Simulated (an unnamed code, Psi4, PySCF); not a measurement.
ClO3Re (SMILES [O]=[Re](=[O])(=[O])[Cl]), singlet, at a GFN2-xTB geometry (such geometries of metal compounds can be far from the true shape) (core potentials on Re). Base run: PySCF with BLYP/def2-SVPD.

Here is a job for PySCF.
```python
from pyscf import gto, scf, dft

mol = gto.M(
    atom='''
Re    0.168127   -0.013475   -0.119101
O     1.159726    1.265713    0.262769
O     0.904925   -1.467002    0.212262
O    -0.329928    0.062255   -1.703911
Cl   -1.558074    0.124877    1.103743
''',
    basis='def2-svpd',
    ecp={'Re': 'def2-svpd'},
    charge=0,
    spin=0,
    verbose=4,
)

mf = dft.RKS(mol)
mf.xc = 'blyp'
mf.kernel()
```

The same geometry, method and basis name were run in the unnamed code and Psi4 and PySCF, at each program's defaults and at the settings that a row names. The base is PySCF at its defaults. Differences at the defaults can come from grids, fitting, cores and function types together.

| code and settings | ΔE vs base (mEh) | basis functions | E (Eh) | SCF cycles | dipole (D) |
|---|---|---|---|---|---|
| PySCF, defaults (exact integrals, its default grid, spherical functions) | 0.000 | 131 | -763.98539 | 14 | 1.80 |
| Psi4, defaults (density fitting with its default set, its default grid, spherical functions) | -0.037 | 131 | -763.98543 | 13 | 1.80 |
| unnamed code, defaults (factorised integrals, its default grid, spherical functions) | -0.004 | 131 | -763.98540 | - | - |
| PySCF, density fitting with def2-universal-jkfit | -0.052 | 131 | -763.98545 | 14 | 1.80 |
| PySCF, fine grid | -0.003 | 131 | -763.98540 | 12 | 1.80 |
| Psi4, exact integrals, spherical functions, fine grid | 0.004 | 131 | -763.98539 | 16 | 1.80 |
| unnamed code, high accuracy | -0.002 | 131 | -763.98540 | - | - |
